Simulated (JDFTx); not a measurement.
An input for JDFTx (a modified build) (Hf2Au(001), CANDLE, water, 2 M NaCl; bohr, hartree) and the course of its log:

```
lattice \
  6.0927793820 0.0000000000 0.0000000000 \
  0.0000000000 6.0927793820 0.0000000000 \
  0.0000000000 0.0000000000 48.3769887904
coords-type Lattice
ion Au 0.5000000000 0.5000000000 -0.1136768550 0
ion Au 0.0000000000 0.0000000000 0.1136768550 0
ion Hf 0.0000000000 0.0000000000 -0.1872939870 0
ion Hf 0.0000000000 0.0000000000 -0.0400597240 0
ion Hf 0.5000000000 0.5000000000 0.0400597240 0
ion Hf 0.5000000000 0.5000000000 0.1872939870 0
ion-species pseudo/au_pbe_v1.upf
ion-species pseudo/hf_pbe_v1.upf
elec-cutoff 20 100
elec-ex-corr gga-PBE
coulomb-interaction Slab 001
coulomb-truncation-embed 0 0 0
kpoint-folding 6 6 1
elec-smearing Fermi 0.01
elec-n-bands 47
target-mu -0.128255
electronic-scf nIterations 100 energyDiffThreshold 1e-07
fluid LinearPCM
pcm-variant CANDLE
fluid-solvent H2O
fluid-cation Na+ 2
fluid-anion Cl- 2
fluid-minimize nIterations 400 knormThreshold 1e-12
wavefunction read f0.wfns
elec-initial-eigenvals f0.eigenvals
elec-initial-fillings read f0.fillings
fluid-initial-state f0.fluidState
dump-name f0_u1.$VAR
dump End State Ecomponents EigStats BandEigs Forces ElecDensity IonicPositions Fillings Kpoints Dtot FluidDebug BoundCharge FluidDensity
```

```
[one cycle in 5 is shown, and the last three; fluid-solver lines are left out]
	FillingsUpdate:  mu: -0.128255000  nElectrons: 70.890146
SCF: Cycle:  0   G: -259.358358921396189   dG: +1.551e-01   |Residual|: 3.603e-02   |deigs|: 1.174e-07
	FillingsUpdate:  mu: -0.128255000  nElectrons: 70.143570
SCF: Cycle:  5   G: -259.509379750535061   dG: -1.374e-03   |Residual|: 4.724e-03   |deigs|: 2.328e-04
	FillingsUpdate:  mu: -0.128255000  nElectrons: 70.127580
SCF: Cycle: 10   G: -259.511352069295924   dG: -1.424e-03   |Residual|: 3.656e-03   |deigs|: 1.722e-04
	FillingsUpdate:  mu: -0.128255000  nElectrons: 70.200403
SCF: Cycle: 15   G: -259.509936742263335   dG: +2.219e-03   |Residual|: 5.112e-03   |deigs|: 3.001e-04
	FillingsUpdate:  mu: -0.128255000  nElectrons: 71.632736
SCF: Cycle: 20   G: -258.947402054254837   dG: +5.083e-01   |Residual|: 6.732e-02   |deigs|: 6.049e-03
	FillingsUpdate:  mu: -0.128255000  nElectrons: 71.712519
SCF: Cycle: 25   G: -258.888519956607638   dG: +1.577e-01   |Residual|: 7.082e-02   |deigs|: 1.246e-03
	FillingsUpdate:  mu: -0.128255000  nElectrons: 71.558130
SCF: Cycle: 30   G: -259.000861374399619   dG: +3.664e-01   |Residual|: 6.524e-02   |deigs|: 3.933e-03
	FillingsUpdate:  mu: -0.128255000  nElectrons: 70.904267
SCF: Cycle: 35   G: -259.379422089577929   dG: -9.989e-02   |Residual|: 3.290e-02   |deigs|: 1.342e-03
	FillingsUpdate:  mu: -0.128255000  nElectrons: 70.896158
SCF: Cycle: 40   G: -259.371581826879435   dG: -2.340e-02   |Residual|: 3.395e-02   |deigs|: 5.059e-04
	FillingsUpdate:  mu: -0.128255000  nElectrons: 70.957978
SCF: Cycle: 45   G: -259.348481425966895   dG: +1.009e-02   |Residual|: 3.661e-02   |deigs|: 1.758e-04
	FillingsUpdate:  mu: -0.128255000  nElectrons: 70.971712
SCF: Cycle: 50   G: -259.342570827262534   dG: +2.444e-03   |Residual|: 3.734e-02   |deigs|: 4.236e-05
	FillingsUpdate:  mu: -0.128255000  nElectrons: 70.854631
SCF: Cycle: 55   G: -259.380766941845991   dG: -1.294e-01   |Residual|: 3.294e-02   |deigs|: 1.768e-03
	FillingsUpdate:  mu: -0.128255000  nElectrons: 71.105119
SCF: Cycle: 60   G: -259.285309833506972   dG: +4.473e-02   |Residual|: 4.309e-02   |deigs|: 5.734e-04
	FillingsUpdate:  mu: -0.128255000  nElectrons: 70.935757
SCF: Cycle: 65   G: -259.372634944797312   dG: -4.392e-01   |Residual|: 3.331e-02   |deigs|: 4.338e-03
	FillingsUpdate:  mu: -0.128255000  nElectrons: 71.263767
SCF: Cycle: 70   G: -259.259135762277936   dG: +7.585e-02   |Residual|: 4.487e-02   |deigs|: 9.288e-04
	FillingsUpdate:  mu: -0.128255000  nElectrons: 71.568883
SCF: Cycle: 75   G: -259.106904320118304   dG: -3.933e-02   |Residual|: 5.600e-02   |deigs|: 3.346e-04
	FillingsUpdate:  mu: -0.128255000  nElectrons: 70.859764
SCF: Cycle: 80   G: -259.396865994897041   dG: -1.065e-02   |Residual|: 3.062e-02   |deigs|: 1.733e-04
	FillingsUpdate:  mu: -0.128255000  nElectrons: 70.949958
SCF: Cycle: 85   G: -259.353683960207434   dG: +2.886e-02   |Residual|: 3.611e-02   |deigs|: 5.267e-04
	FillingsUpdate:  mu: -0.128255000  nElectrons: 71.335391
SCF: Cycle: 90   G: -259.219977275418216   dG: +1.475e-01   |Residual|: 4.803e-02   |deigs|: 1.827e-03
	FillingsUpdate:  mu: -0.128255000  nElectrons: 71.096452
SCF: Cycle: 95   G: -259.272959024985880   dG: +5.181e-02   |Residual|: 4.414e-02   |deigs|: 6.674e-04
	FillingsUpdate:  mu: -0.128255000  nElectrons: 71.052692
SCF: Cycle: 97   G: -259.331644413012214   dG: +9.311e-03   |Residual|: 3.811e-02   |deigs|: 5.551e-04
	FillingsUpdate:  mu: -0.128255000  nElectrons: 71.055594
SCF: Cycle: 98   G: -259.330642311938448   dG: +1.002e-03   |Residual|: 3.820e-02   |deigs|: 1.925e-05
	FillingsUpdate:  mu: -0.128255000  nElectrons: 71.338256
SCF: Cycle: 99   G: -259.147035393466638   dG: +1.836e-01   |Residual|: 5.447e-02   |deigs|: 2.292e-03
SCF: None of the convergence criteria satisfied after 100 iterations.
IonicMinimize: Iter:   0  G: -259.147035393466638  |grad|_K:  0.000e+00
IonicMinimize: Converged (|grad|_K<1.000000e-04).
```

This run gave no converged result. The electronic loop ended without meeting its threshold, so the last energy, electron count and forces aren't results.
